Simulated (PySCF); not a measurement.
Gas-phase reaction: Al + AlCl2F ⇌ AlCl + AlClF

Method: PySCF energies plus ideal-gas RRHO corrections (1 bar). 'Table' is the NASA 1993 thermochemical table (part measured, part estimated). After a fit of one offset per element over all species, the range-separated, M06-2X, PBE0/def2-QZVP and CCSD(T)/def2-TZVPP enthalpies, where run, lie to one side of the table for AlCl (-22 kJ/mol), AlClF (+54 kJ/mol): a fault of the table's entry, another state or a shared error of the levels is possible; this was not checked at source. † marks an energy on the PBE0/def2-TZVP geometry and frequencies; other levels use their own. MP2 freezes the core. Open shells (unrestricted): Al (multiplicity 2, electronic degeneracy 6), AlClF (multiplicity 2); the rest are closed-shell singlets. Spin-orbit splitting is ignored; it lowers the true energy and changes the entropy of Al. For this reaction the table lies outside the span of B3LYP, CCSD(T), M06-2X, MP2, PBE0, r2SCAN, ωB97M-V, ωB97X-V in their largest bases here; which side is off was not settled. MP2 isn't extrapolated to the basis-set limit; its ΔH°(298 K) is -6.2 kJ in def2-SVP and -18.5 kJ in def2-TZVPP. The harmonic model lacks anharmonicity and excited electronic states, which grow with temperature; levels with a mode under 35 cm⁻¹ are left out. The table's entry may be an old estimate for AlCl2F, AlCl, AlClF (not checked at source).

log10 K (1 bar standard state):

```json
[
 {"T (K)": "600", "table": "8.7", "MP2/def2-TZVPP†": "3.4", "PBE/def2-SVP": "4.4", "PBE0/def2-QZVP†": "4.1", "ωB97M-V/def2-TZVP†": "4.1"},
 {"T (K)": "800", "table": "6.9", "MP2/def2-TZVPP†": "3.0", "PBE/def2-SVP": "3.7", "PBE0/def2-QZVP†": "3.4", "ωB97M-V/def2-TZVP†": "3.4"},
 {"T (K)": "1200", "table": "5.1", "MP2/def2-TZVPP†": "2.4", "PBE/def2-SVP": "2.9", "PBE0/def2-QZVP†": "2.8", "ωB97M-V/def2-TZVP†": "2.8"},
 {"T (K)": "1400", "table": "4.5", "MP2/def2-TZVPP†": "2.3", "PBE/def2-SVP": "2.7", "PBE0/def2-QZVP†": "2.6", "ωB97M-V/def2-TZVP†": "2.6"},
 {"T (K)": "2500", "table": "3.0", "MP2/def2-TZVPP†": "1.8", "PBE/def2-SVP": "2.0", "PBE0/def2-QZVP†": "1.9", "ωB97M-V/def2-TZVP†": "1.9"}
]
```
Ten kJ in ΔG° is worth 0.87 decades in K at 600 K and 0.21 at 2500 K.
